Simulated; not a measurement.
**NbO$_{2}$ in Fm-3m**

```cif
data_Nb4O8
_chemical_formula_sum 'Nb4 O8'
_space_group_name_H-M_alt 'Fm-3m'
_space_group_IT_number 225
_space_group_name_Hall '-F 4 2 3'
_cell_length_a 4.99836
_cell_length_b 4.99836
_cell_length_c 4.99836
_cell_angle_alpha 90.000
_cell_angle_beta 90.000
_cell_angle_gamma 90.000
loop_
_atom_site_label
_atom_site_type_symbol
_atom_site_symmetry_multiplicity
_atom_site_Wyckoff_symbol
_atom_site_fract_x
_atom_site_fract_y
_atom_site_fract_z
_atom_site_occupancy
Nb1 Nb 4 a 0.00000 0.00000 0.00000 1
O1 O 8 c 0.25000 0.25000 0.25000 1
```

Problem. Do the factor-group analysis of the Γ-point phonons.

Solution. Point group m-3m, 3 atoms in the primitive cell, 9 modes. Γ = T2g + 2T1u. Acoustic: T1u. IR active: T1u. Raman active: T2g. Silent: none. (Labels as in phonopy's character tables, standard setting.)

Relaxed structure: PBE, not spin-polarised, no dispersion term. The cell is a decorated prototype, which may or may not be a known phase. Analysis: spglib and pymatgen, 0.01 Å.
